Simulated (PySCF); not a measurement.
Gas-phase reaction: B2O3 + B(OH)3 = (HBO2)3

Computed with PySCF (xtb for GFN2) and rigid-rotor harmonic-oscillator thermochemistry at 1 bar. † marks an energy on the PBE0/def2-TZVP geometry and frequencies; other levels use their own. CCSD(T) freezes the core. All species are closed-shell singlets. CCSD(T) isn't extrapolated to the basis-set limit. Warning, point group unlike the PBE0 one: B2O3 (GFN2-xTB).

```tsv
level	ΔH°(298 K), kJ
CCSD(T)/def2-SVP†	(withheld)
GFN2-xTB	-225
PBE0/def2-TZVP	-423
LDA/def2-TZVP†	(withheld)
ωB97M-V/def2-TZVP†	-421
```

Problem. Complete the blanks.

Solution. 
- CCSD(T)/def2-SVP†, ΔH°(298 K), kJ: -406
- LDA/def2-TZVP†, ΔH°(298 K), kJ: -471
